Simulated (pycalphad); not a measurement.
CALPHAD calculation (pycalphad, COST 507 light-alloy database (1999)), 1 atm. The database dates from 1999; later assessments differ in places, in temperatures and in the compounds included. Phase fractions are per mole of atoms. Diffusion is slow at the low end, where real alloys seldom reach equilibrium.

Problem. Give the equilibrium state of Ti-1.72Mo (at.%) at 550 K.

Solution. hcp, fraction 0.972, with 0.07 Mo at.%; bcc, fraction 0.028, with 59.3 Mo at.%.

Problem. Give the equilibrium state of Ti-1.72Mo (at.%) at 1950 K.

Solution. 
```
T = 1950.00 K, P = 101325 Pa, N = 1 mol of atoms
G = -122240 J/mol, H = 56127 J/mol, S = 91.47 J/(mol K)  (SER reference)
chemical potentials (J/mol): Ti -121378, Mo -171488
phase             fraction      x(Ti)      x(Mo)
BCC_A2              0.9977     0.9828     0.0172
LIQUID              0.0023     0.9870     0.0130
```

BCC_A2 is bcc.
